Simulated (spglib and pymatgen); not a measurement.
Space group R3m, hexagonal axes (No. 160); a = b = 3.878 Å, c = 19.012 Å, α = β = 90.00°, γ = 120.00°

```json
[
 {"atom": "Zn", "site": "3a", "symmetry": "3m", "x": "0.0000", "y": "0.0000", "z": "0.0015"},
 {"atom": "Ga", "site": "3a", "symmetry": "3m", "x": "0.0000", "y": "0.0000", "z": "0.4989"},
 {"atom": "P", "site": "3a", "symmetry": "3m", "x": "0.0000", "y": "0.0000", "z": "0.1259"},
 {"atom": "S", "site": "3a", "symmetry": "3m", "x": "0.0000", "y": "0.0000", "z": "0.6237"}
]
```

Problem. Expand the sites to the full conventional cell.

Solution. 12 atoms, in fractional coordinates:

| atom | x | y | z |
|---|---|---|---|
| Zn | 0.0000 | 0.0000 | 0.0015 |
| Zn | 0.3333 | 0.6667 | 0.6682 |
| Zn | 0.6667 | 0.3333 | 0.3348 |
| Ga | 0.0000 | 0.0000 | 0.4989 |
| Ga | 0.3333 | 0.6667 | 0.1656 |
| Ga | 0.6667 | 0.3333 | 0.8322 |
| P | 0.0000 | 0.0000 | 0.1259 |
| P | 0.3333 | 0.6667 | 0.7926 |
| P | 0.6667 | 0.3333 | 0.4592 |
| S | 0.0000 | 0.0000 | 0.6237 |
| S | 0.3333 | 0.6667 | 0.2904 |
| S | 0.6667 | 0.3333 | 0.9570 |

Coordinates from mp-1215443 of the Materials Project (computed, not measured). (spglib and pymatgen; tolerance 0.01 Å.)
